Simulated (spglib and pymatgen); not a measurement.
The cell below is in an arbitrary setting: basis, origin, orientation and order of atoms are not standard.

```xyz
12
Lattice="3.3703 0.0000 4.7835 -1.7207 0.0000 4.7835 2.5455 -4.3377 0.0000" Properties=species:S:1:pos:R:3 pbc="T T T"
Li     1.8187    -0.8524     6.2219
Li     0.9939    -2.2505     1.4384
Li     2.6791    -2.2505     3.8301
Li     1.8187    -3.6486     6.2219
O      1.8072    -0.7456     2.7177
O      2.7109    -2.2505     7.4394
O      0.9265    -2.2505     5.0044
O      1.8072    -3.7554     2.7177
O      3.5509    -3.7554     4.9426
O      3.5509    -0.7456     4.9426
Rh     0.1336    -0.8289     3.8301
Rh     3.5039    -3.6721     8.6136
```

Determine the space group and list the independent atoms.

Monoclinic, point group 2/m, Pearson symbol mS24; the primitive cell holds 12 atoms. Sites, in one of the equivalent choices of origin:

Space group C2/m (No. 12); a = 5.091 Å, b = 8.675 Å, c = 5.084 Å, α = γ = 90.00°, β = 109.78°

| atom | site | symmetry | x | y | z |
|---|---|---|---|---|---|
| Li | 2b | 2/m | 0.0000 | 0.5000 | 0.0000 |
| Li | 4g | 2 | 0.0000 | 0.1612 | 0.0000 |
| Li | 2c | 2/m | 0.5000 | 0.5000 | 0.5000 |
| Rh | 4h | 2 | 0.5000 | 0.1639 | 0.5000 |
| O | 8j | 1 | 0.2501 | 0.3265 | 0.2674 |
| O | 4i | m | 0.2613 | 0.0000 | 0.2545 |

Structure: Materials Project mp-754870, relaxed with DFT. (spglib and pymatgen; tolerance 0.01 Å.)
